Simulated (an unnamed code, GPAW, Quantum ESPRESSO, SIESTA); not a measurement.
# One structure in several programs: Mg6ZnCu (P1, 8 atoms in the cell)

Self-consistent single point.

```yaml
crystal:
  lattice:
    - [4.83797, 0.00000, 0.00000]
    - [0.00000, 3.12852, 5.17206]
    - [0.00000, -3.12852, 5.17206]
  atoms:
    - { symbol: Mg, position: [0.49215, 0.83745, 0.31998] }
    - { symbol: Mg, position: [0.50830, 0.34585, 0.81726] }
    - { symbol: Mg, position: [0.00807, 0.63960, 0.19294] }
    - { symbol: Mg, position: [0.00292, 0.16323, 0.65408] }
    - { symbol: Mg, position: [0.01422, 0.66875, 0.66639] }
    - { symbol: Mg, position: [0.00578, 0.17090, 0.16128] }
    - { symbol: Zn, position: [0.48968, 0.83504, 0.84141] }
    - { symbol: Cu, position: [0.47888, 0.33920, 0.34668] }
```

Shared settings, as the unnamed code writes them: kpoints.mp_grid.grid = 3 3 3; scf.occupations.method = gaussian; scf.occupations.width = 0.0037 Ry. Potentials and cutoffs stand in the table.

| code | model | pressure (GPa) | largest force (eV/Å) | cutoff |
|---|---|---|---|---|
| GPAW | LDA (Perdew-Wang 92), GPAW PAW datasets LDA (gpaw-data 1.0.1) | -2.49 | 0.563 | 800 eV |
| Quantum ESPRESSO | LDA (PZ), GBRV 1.5 ultrasoft (LDA) pseudopotentials | -2.70 | 0.560 | 50 Ry |
| unnamed code | LDA (PW92), PAW files made with PBE | -2.47 | 0.560 | default |
| SIESTA | LDA PW92, numerical atomic orbitals DZP, PseudoDojo LDA standard norm-conserving potentials (rewritten from UPF to PSML) | -1.73 | 0.921 | grid 350 Ry |

Size of the force on each atom (eV/Å): Sizes of forces hide their directions.

```
code                Mg1    Mg2    Mg3    Mg4    Mg5    Mg6    Zn7    Cu8
----------------  -----  -----  -----  -----  -----  -----  -----  -----
GPAW              0.444  0.162  0.563  0.177  0.357  0.171  0.207  0.199
Quantum ESPRESSO  0.445  0.162  0.560  0.173  0.357  0.174  0.208  0.198
unnamed           0.444  0.161  0.560  0.173  0.357  0.174  0.208  0.197
SIESTA            0.694  0.280  0.921  0.423  0.546  0.242  0.345  0.455
```

On the unnamed code's run: spin polarisation is off.

The spread over the programs that give each value: pressure within 0.97 GPa; largest force within 0.361 eV/Å.

SIESTA uses small atom-centred bases, whose incompleteness enters pressures, forces and empty levels differently from a plane-wave cutoff. The unnamed code's pressure is given at a fixed set of plane waves, as the other plane-wave codes print theirs. The same LDA comes in different parametrisations, which differ slightly. In the force vectors, SIESTA (by 0.372) lies more than 0.08 eV/Å from the median of the plane-wave programs.

The shared mesh is coarse (it stands for a supercell whose shortest vector is 15 Å), so the values are not converged in it.

The starting cell comes from a database of computed structures (which also holds hypothetical and non-ambient phases and stackings), without a prior relaxation at this level. Its atoms were displaced at random from the sites of space group no. 38.

Left out of this page: CP2K (unsound by tests on forces, stress, charge or solver warnings).

Keys are those of the unnamed code.
